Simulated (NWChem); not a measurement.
```
              SMILES   formula  geometry optimised at
-  -----------------  --------  ---------------------
A         CB(O)N=C=O  C2H4BNO2          PBE0/def2-SVP
B        C=CC[SiH2]F   C3H7FSi          PBE0/def2-SVP
C   F[C](F)(F)[InH2]   CH2F3In          PBE0/def2-SVP
D  C=[CH][SnH2][CH3]    C3H8Sn          PBE0/def2-SVP
```

Task: Rank by dipole moment, lowest first, as NWChem gives it at revPBE/def2-SVP; def2 core potentials past Kr. Flexible species stand in one conformer each, which need not be the lowest.

Result: D (0.73 D), B (1.30 D), C (1.86 D), A (3.37 D)
